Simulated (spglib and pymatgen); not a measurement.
BaZnMoF7: monoclinic, a = 5.7853 Å, b = 10.2500 Å, c = 9.9107 Å, α = 90.00°, β = 92.65°, γ = 90.00°.

Question: Give the spacings of the planes (301) and (0 1 -1) and the angle between them.

Answer: d(301) = 1.875 Å, d(0 1 -1) = 7.121 Å, angle between normals 99.7°; both lie in the zone [-1 3 3].

Question: Give the spacings of the planes (120) and (012) and the angle between them.

Answer: d(120) = 3.834 Å, d(012) = 4.457 Å, angle between normals 69.3°; both lie in the zone [4 -2 1].

Question: Give the spacings of the planes (-2 3 1) and (101) and the angle between them.

Answer: d(-2 3 1) = 2.170 Å, d(101) = 4.893 Å, angle between normals 122.4°; both lie in the zone [1 1 -1].

Coordinates from mp-1047902 of the Materials Project (computed, not measured). Worked out with spglib and pymatgen to 0.01 Å.
